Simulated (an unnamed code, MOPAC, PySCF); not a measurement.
Potential energy curve for N2, singlet.

Levels of theory: PM6, restricted, heats of formation (MOPAC); UHF/STO-3G = unrestricted Hartree-Fock/STO-3G (PySCF); PM3, restricted, heats of formation (MOPAC); MRCISD+Q = unnamed code with FIC MRCISD+Q on CASSCF(10,8)/cc-pVTZ, frozen core.

Energies relative to the lowest point of each curve near equilibrium, in kJ/mol; the last columns give the difference from MRCISD+Q:

```tsv
R / Å	PM6	UHF/STO-3G	PM3	MRCISD+Q	PM6 − MRCISD+Q	UHF/STO-3G − MRCISD+Q	PM3 − MRCISD+Q
0.88	607.7	1021.5	592.1	614.2	-6.5	407.3	-22.1
0.93	345.4	585.1	324.5	323.6	21.7	261.4	0.8
0.98	169.2	297.9	147.4	144.3	24.9	153.6	3.1
1.03	61.4	123.0	44.9	45.4	16.1	77.6	-0.4
1.07	15.2	44.6	7.1	8.7	6.5	35.9	-1.7
1.09	3.4	21.9	0.5	1.4	2.0	20.5	-0.8
1.10	0.0	14.1	0.0	0.0	0.0	14.1	0.0
1.16	10.3	0.0	29.8	18.0	-7.7	-18.0	11.8
1.20	41.4	1.8	74.9	48.7	-7.3	-47.0	26.2
1.29	161.3	21.9	223.6	149.8	11.4	-128.0	73.8
1.34	248.2	39.3	322.2	216.0	32.2	-176.7	106.2
1.46	486.3	90.2	567.8	379.3	107.0	-289.0	188.5
1.64	856.8	161.2	901.6	593.8	263.0	-432.6	307.8
1.79	1137.4	184.5	1144.0	724.0	413.4	-539.5	420.0
1.98	1434.8	184.1	1420.5	823.5	611.3	-639.4	597.0
2.21	1708.7	—	1679.4	875.1	833.6	—	804.3
2.40	1875.3	—	1819.4	890.5	984.8	—	928.9
2.63	2022.9	—	1931.3	897.8	1125.1	—	1033.6
2.95	2161.3	—	2033.7	901.4	1259.9	—	1132.4
3.21	2237.8	—	2092.3	902.6	1335.2	—	1189.7
3.78	2346.7	—	2183.2	903.7	1443.0	—	1279.4
4.39	2421.0	—	2252.2	904.2	1516.8	—	1348.0
```

PM6 is furthest from MRCISD+Q at 4.39 (1516.8 kJ/mol, above); its mean absolute difference over the points is 455.9 kJ/mol.

UHF/STO-3G is furthest from MRCISD+Q at 1.98 (-639.4 kJ/mol, below); its mean absolute difference over the points is 216.0 kJ/mol.

PM3 is furthest from MRCISD+Q at 4.39 (1348.0 kJ/mol, above); its mean absolute difference over the points is 430.8 kJ/mol.

A dash means that the run gave no value there, or that the column was ended at a point which the program doubted or which failed a test of continuity chosen for this set; such a test can also cut sound points.

The restricted form behind PM6, PM3 keeps the bonding electrons paired and can't separate into open-shell fragments. The unrestricted solution behind UHF/STO-3G changes between 1.20 and 1.29 Å and between 1.46 and 1.64 Å, which can leave a kink. The unrestricted determinant behind UHF/STO-3G is spin-contaminated at 1.16 to 4.39 Å (<S²> up to 3.0, against 0.00 for a pure singlet).
